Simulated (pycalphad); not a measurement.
CALPHAD calculation (pycalphad, COST 507 light-alloy database (1999)), 1 atm. The database dates from 1999; later assessments differ in places, in temperatures and in the compounds included. Diffusion is slow at the low end, where real alloys seldom reach equilibrium.

Molar enthalpy of Al-5.711Zr (wt.%) in equilibrium (SER reference):

```
T (K)  H (kJ/mol)          phases
-----  ----------  --------------
1850        56.08          liquid
1775        53.68          liquid
1700        51.29          liquid
1625        48.90          liquid
1550        46.51          liquid
1475        44.12          liquid
1400        41.48  liquid + AL3ZR
1325        38.54  liquid + AL3ZR
1250        35.81  liquid + AL3ZR
1175        33.20  liquid + AL3ZR
1100        30.68  liquid + AL3ZR
1025        28.22  liquid + AL3ZR
950         25.79  liquid + AL3ZR
875         13.36     fcc + AL3ZR
800         10.98     fcc + AL3ZR
725          8.71     fcc + AL3ZR
650          6.52     fcc + AL3ZR
575          4.40     fcc + AL3ZR
500          2.34     fcc + AL3ZR
```

Cooling from 1475 K to 875 K, across the freezing range, releases 30.8 kJ/mol, or 1090 J/g. The slope is 32 J/(mol K) in the liquid and 32 J/(mol K) just below the solidus, where it includes any heat of precipitation. Liquidus 1426 K, solidus 934 K. Changes were sought between steps of 75 K, so a narrower field can be missed.

Database names, with the compositions (at.%) that they take in these runs: AL3ZR: Al 75 Zr 25.
